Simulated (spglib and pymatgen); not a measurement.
```cif
data_Cd2Eu2Pb2
_chemical_formula_sum 'Eu2 Cd2 Pb2'
_space_group_name_H-M_alt 'P63mc'
_space_group_IT_number 186
_space_group_name_Hall 'P 6c -2c'
_cell_length_a 5.03151
_cell_length_b 5.03151
_cell_length_c 7.97835
_cell_angle_alpha 90.000
_cell_angle_beta 90.000
_cell_angle_gamma 120.000
loop_
_atom_site_label
_atom_site_type_symbol
_atom_site_symmetry_multiplicity
_atom_site_Wyckoff_symbol
_atom_site_fract_x
_atom_site_fract_y
_atom_site_fract_z
_atom_site_occupancy
Eu1 Eu 2 a 0.00000 0.00000 0.25114 1
Cd1 Cd 2 b 0.33333 0.66667 0.45246 1
Pb1 Pb 2 b 0.33333 0.66667 0.04340 1
```

Problem. List the strongest reflections for Cu Kα radiation (λ = 1.54184 Å).

Solution. Simulated powder pattern, Cu Kα, λ = 1.54184 Å (kinematic, ideal powder, no thermal factors, no anomalous dispersion; the 30 strongest lines at most, above 1 %, up to 2θ = 90°):

```
2θ (°)  d (Å)  I/Imax (%)         hkl
------  -----  ----------  ----------
22.29   3.989         6.5      (0002)
23.26   3.824          26  (1 0 -1 1)
30.38   2.942         100  (1 0 -1 2)
35.69   2.516          88  (1 1 -2 0)
39.71   2.270          27  (1 0 -1 3)
42.48   2.128         7.5  (1 1 -2 2)
43.04   2.102         5.6  (2 0 -2 1)
45.47   1.995         6.0      (0004)
47.55   1.912          29  (2 0 -2 2)
50.31   1.814         2.5  (1 0 -1 4)
54.44   1.685          11  (2 0 -2 3)
57.10   1.613         5.1  (2 1 -3 1)
59.11   1.563          17  (1 1 -2 4)
60.85   1.522          28  (2 1 -3 2)
61.93   1.498          12  (1 0 -1 5)
64.11   1.452          16  (3 0 -3 0)
66.81   1.400          12  (2 1 -3 3)
68.78   1.365         1.9  (3 0 -3 2)
73.58   1.287         7.3  (2 0 -2 5)
74.62   1.272         1.9  (1 0 -1 6)
74.75   1.270         1.5  (2 1 -3 4)
75.60   1.258         9.9  (2 2 -4 0)
80.36   1.195         2.0  (3 1 -4 1)
81.95   1.176         3.3  (1 1 -2 6)
82.08   1.174         6.7  (3 0 -3 4)
83.60   1.157          12  (3 1 -4 2)
84.55   1.146          10  (2 1 -3 5)
85.56   1.135         1.4  (2 0 -2 6)
88.72   1.103         4.0  (1 0 -1 7)
88.96   1.100         5.9  (3 1 -4 3)
```

Structure: Materials Project mp-1018696, relaxed with DFT. Analysis: spglib and pymatgen, 0.01 Å.
